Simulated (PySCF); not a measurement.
Gas-phase reaction: Si₂N + 4 Cl₂ = 2 SiCl₄ + N

Method: PySCF energies plus ideal-gas RRHO corrections (1 bar). The comparison is the NASA 1993 polynomial table, which mixes measured and estimated data. After a fit of one offset per element over all species, the range-separated, M06-2X, PBE0/def2-QZVP and CCSD(T)/def2-TZVPP enthalpies, where run, lie to one side of the table for Si₂N (-17 kJ/mol): a fault of the table's entry, another state or a shared error of the levels is possible; this was not checked at source. † marks an energy on the PBE0/def2-TZVP geometry and frequencies; other levels use their own. 6-31G* has spherical d functions here. Open shells (unrestricted): Si₂N (multiplicity 2), N (multiplicity 4); the rest are closed-shell singlets. Spin-orbit splitting is ignored; it lowers the true energy and changes the entropy of Si₂N. B3LYP is the form with VWN-RPA correlation. The table's entry may be an old estimate for Si₂N, SiCl₄ (not checked at source).

```
level               ΔH°(298 K), kJ
------------------  --------------
table                      -1250.3
B3LYP/6-31G*               -1139.9
B3LYP/def2-TZVP†           -1122.8
BLYP/def2-TZVP†                ___
M06-2X/def2-TZVP†              ___
PBE/def2-SVP               -1144.5
PBE/def2-TZVP†                 ___
PBE0/def2-QZVP†            -1208.5
PBE0/def2-SVP†                 ___
PBE0/def2-TZVP             -1221.7
LDA/def2-TZVP†             -1133.4
ωB97X-V/def2-TZVP†         -1279.5
```

Task: What belongs in the gaps?

Result: 
- BLYP/def2-TZVP†, ΔH°(298 K), kJ: -1006.5
- M06-2X/def2-TZVP†, ΔH°(298 K), kJ: -1229.4
- PBE/def2-TZVP†, ΔH°(298 K), kJ: -1093.2
- PBE0/def2-SVP†, ΔH°(298 K), kJ: -1282.5
